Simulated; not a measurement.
Species: C2H2Cl2, net charge 0, singlet state. SMILES: C=C(Cl)Cl
Structure (B3LYP-D3(BJ)/def2-TZVP minimum search):
```xyz
6

C     -1.7321    -0.0381     0.2072
C     -0.4194    -0.0092     0.0502
Cl     0.5580    -1.4386     0.0439
Cl     0.4690     1.4611    -0.1668
H     -2.3035     0.8781     0.2047
H     -2.2465    -0.9781     0.3396
```

Quantity: vertical triplet-singlet gap, E(triplet) - E(singlet), in eV. Conventions: non-relativistic; six Cartesian d functions in 6-31G* and its kin unless marked 5d; spin-orbit terms left out; each state is the SCF solution reached for its charge and spin; 6-311+G** with 5d, 6d on Na to Ar; open shells spin-unrestricted; no dispersion term unless named. First-principles rows: single points at B3LYP-D3(BJ) geometries. Levels can end on unlike triplets.

```tsv
level	program	vertical triplet-singlet gap, E(triplet) - E(singlet) (eV)
B3LYP/STO-3G	unnamed code	4.70
B3LYP/3-21G	unnamed code	4.28
B3LYP/6-31G*	unnamed code	4.12
B3LYP/6-311+G**	unnamed code	4.04
B3LYP/def2-TZVPD	unnamed code	3.98
```

No value to compare with is used here. The 4 habitual levels span 4.04 (B3LYP/6-311+G**) to 4.70 eV (B3LYP/STO-3G); B3LYP/def2-TZVPD gives 3.98.

The sets are all those run for this method; left out are runs that failed, that the program found above a lower state of the same kind, or whose <S^2> lies over 0.5 above the pure value.
